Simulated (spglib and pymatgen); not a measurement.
Space group R-3m, hexagonal axes (No. 166); a = b = 6.1807 Å, c = 27.4250 Å, α = β = 90.00°, γ = 120.00°

```
atom  site  symmetry       x       y       z
----  ----  --------  ------  ------  ------
Dy      6c        3m  0.0000  0.0000  0.1315
Dy      6c        3m  0.0000  0.0000  0.2877
Ga     18h        .m  0.0507  0.5253  0.1234
Ga     18h        .m  0.1617  0.3234  0.0417
```

How many optical modes are there at Γ, of which symmetry, and which show in IR and Raman spectra?

Point group -3m, 16 atoms in the primitive cell, 48 modes. Γ = 6A1g + 2A2g + 8Eg + 2A1u + 6A2u + 8Eu. Acoustic: A2u + Eu. IR active: 5A2u + 7Eu. Raman active: 6A1g + 8Eg. Silent: 2A2g + 2A1u. (Labels as in phonopy's character tables, standard setting.)

Can this crystal be polar, piezoelectric or chiral, and how many independent tensor components has it?


* **Point group**: -3m
* **Centre of inversion**: yes
* **Chiral (Sohncke) group**: no
* **Spontaneous polarisation**: forbidden
* **Dielectric tensor**: 2 independent; non-zero ε11, ε22, ε33
* **Piezoelectric tensor**: all zero
* **Elastic tensor**: 6 independent; non-zero C11, C12, C13, C14, C22, C23, C24, C33, C44, C55, C56, C66

(Cartesian frame: a along x, b in the xy plane; Voigt indices.)

Coordinates from mp-1190297 of the Materials Project (computed, not measured). By spglib and pymatgen, symprec 0.01 Å.
